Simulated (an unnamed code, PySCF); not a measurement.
Gas-phase reaction in SMILES: COB([O])O → [CH2]OB(O)O
Structures are relaxed separately at B3LYP-D3(BJ)/def2-TZVP in the unnamed code, one conformer each, not searched for the lowest. Frequencies are from the unnamed code or PySCF.

Quantity: isomerisation energy (enthalpy at 298 K, with B3LYP-D3(BJ) rigid-rotor harmonic-oscillator terms), in kcal/mol. Correlated levels leave the core frozen unless marked. Open shells are spin-unrestricted. Spin-orbit coupling is left out. No relativistic terms. Basis-set limits of correlation are two-point, X^-3; Hartree-Fock from the larger set.

```csv
level,program,isomerisation energy (kcal/mol)
PBE-D4/def2-TZVPD,unnamed code + dftd4,-17.9
revPBE-D3(BJ)/def2-TZVPD,unnamed code + dftd3,[?]
B3LYP-D3(BJ)/def2-TZVPD,unnamed code + dftd3,-15.9
B3LYP-D4/def2-TZVPD,unnamed code + dftd4,-16.0
PBE0/def2-TZVP,unnamed code,[?]
HSE06-D4/def2-TZVPD,unnamed code + dftd4,-17.0
CAM-B3LYP/def2-TZVPD,unnamed code,-17.0
LC-wPBE-D3(BJ)/def2-TZVPD,unnamed code + dftd3,[?]
B2PLYP-D3(BJ)/def2-TZVPD,unnamed code + dftd3,-17.1
B2PLYP/def2-TZVPD,unnamed code,-17.1
SCS-MP2/6-31G*,unnamed code,-10.0
SCS-MP2/cc-pwCVTZ,unnamed code,-17.5
CCSD/6-31G*,unnamed code,[?]
"CCSD(T)/CBS(cc-pVTZ,cc-pVQZ)",unnamed code,-18.2
```

Question: Fill in the missing entries.

Answer: 
- revPBE-D3(BJ)/def2-TZVPD, isomerisation energy (kcal/mol): -16.2
- PBE0/def2-TZVP, isomerisation energy (kcal/mol): -16.3
- LC-wPBE-D3(BJ)/def2-TZVPD, isomerisation energy (kcal/mol): -18.3
- CCSD/6-31G*, isomerisation energy (kcal/mol): -8.1
